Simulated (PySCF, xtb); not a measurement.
2,2,2-trifluoroethyl 2,2-dimethylpropanoate (C7H11F3O2), SMILES CC(C)(C)C(=O)OCC(F)(F)F.

GFN2-xTB run with xtb at its own geometry gives an orbital gap of 4.77 eV and a dipole moment of 2.31 D.

Geometry optimised at PBE0-D3(BJ)/def2-SVP. One conformer was computed; it need not be the lowest.

Problem. What does PySCF with PBE0/def2-SVP give? (Estimate from the structure and the level; the computed values follow.)

Solution. gap 8.25 eV (levels -8.14 and 0.12 eV), dipole 1.42 D.
